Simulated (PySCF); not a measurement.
Gas-phase reaction: 3 B2O3 + 6 F2 → 2 B3O3F3 + 3 F2O

Energies from PySCF (xtb for GFN2), thermal terms from the rigid-rotor harmonic-oscillator model, ideal gas at 1 bar. The comparison is the NASA 1993 polynomial table, which mixes measured and estimated data. After a fit of one offset per element over all species, the range-separated, M06-2X, PBE0/def2-QZVP and CCSD(T)/def2-TZVPP enthalpies, where run, lie to one side of the table for B3O3F3 (-22 kJ/mol): a fault of the table's entry, another state or a shared error of the levels is possible; this was not checked at source. All species are closed-shell singlets. The table's entry may be an old estimate for B2O3, B3O3F3, F2O (not checked at source). Warning, point group unlike the PBE0 one: B2O3 (GFN2-xTB, PBE/def2-SVP).

PBE/def2-SVP gives ΔH°(298 K) = -2201.8 kJ.

Task: What does GFN2-xTB give, and where does the table lie?

Result: GFN2-xTB: -1233.0 kJ. Table: -2148.8 kJ.
